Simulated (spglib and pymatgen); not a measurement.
Simulated powder pattern, Cu Kα1, λ = 1.54056 Å (kinematic, ideal powder, no thermal factors, no anomalous dispersion; the 14 strongest lines at most, above 1 %, up to 2θ = 90°):

| 2θ (°) | I/Imax (%) |
|---|---|
| 29.16 | 9.3 |
| 34.83 | 69 |
| 37.77 | 100 |
| 44.27 | 42 |
| 48.42 | 17 |
| 59.57 | 28 |
| 60.46 | 8.8 |
| 66.31 | 12 |
| 68.20 | 18 |
| 73.53 | 27 |
| 75.85 | 3.2 |
| 78.92 | 13 |
| 80.69 | 11 |
| 88.00 | 2.8 |

Question: Pick the candidate that matches the pattern.
A. CeB2Rh3, P6/mmm (No. 191), a = b = 5.4954 Å, c = 3.0598 Å, α = β = 90.00°, γ = 120.00°
B. CeSi3Rh, I4mm (No. 107), a = b = 4.2214 Å, c = 9.8281 Å, α = β = γ = 90.00°
C. Ce(SiRh)2, I4/mmm (No. 139), a = b = 4.0982 Å, c = 10.0827 Å, α = β = γ = 90.00°
D. CeBRh3, Pm-3m (No. 221), a = b = c = 4.2115 Å, α = β = γ = 90.00°

Answer: A, CeB2Rh3, P6/mmm (No. 191), a = b = 5.4954 Å, c = 3.0598 Å, α = β = 90.00°, γ = 120.00°

Other candidates: CeSi3Rh, DFT-relaxed, Materials Project mp-1070394; Ce(SiRh)2, DFT-relaxed, Materials Project mp-4090; CeBRh3, DFT-relaxed, Materials Project mp-510376.

Coordinates from mp-5757 of the Materials Project (computed, not measured). By spglib and pymatgen, symprec 0.01 Å.
